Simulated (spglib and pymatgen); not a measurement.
# Co$_{2}$As in P-62m

Space group P-62m (No. 189); a = 5.9871 Å, b = 5.9871 Å, c = 3.5392 Å, α = 90.00°, β = 90.00°, γ = 120.00°

```tsv
atom	site	symmetry	x	y	z
Co	3f	m2m	0.0000	0.2558	0.0000
Co	3g	m2m	0.4023	0.4023	0.5000
As	2c	-6..	0.3333	0.6667	0.0000
As	1b	-62m	0.0000	0.0000	0.5000
```

In the conventional cell, repeated periodically, the Co atom at (0.0000, 0.2558, 0.0000) of the first cell is replaced by Sc; no atom relaxes.

Task: Give the symmetry of the changed crystal and its independent sites.

Result: Orthorhombic, point group mm2 (order 4, from 12), Pearson symbol oS18. Geometry alone; nothing is said of energy. Sites in one of the equivalent settings:

Space group Amm2 (No. 38); a = 3.5392 Å, b = 10.3699 Å, c = 5.9871 Å, α = β = γ = 90.00°

```
atom  site  symmetry       x       y       z
----  ----  --------  ------  ------  ------
Co      4d       m..  0.0000  0.3721  0.3721
Sc      2a       mm2  0.0000  0.0000  0.2558
Co      4e       m..  0.5000  0.2012  0.2012
Co      2b       mm2  0.5000  0.5000  0.0977
As      4d       m..  0.0000  0.3333  0.0000
As      2b       mm2  0.5000  0.5000  0.5000
```

Structure: Materials Project mp-1079254, relaxed with DFT. By spglib and pymatgen, symprec 0.01 Å.
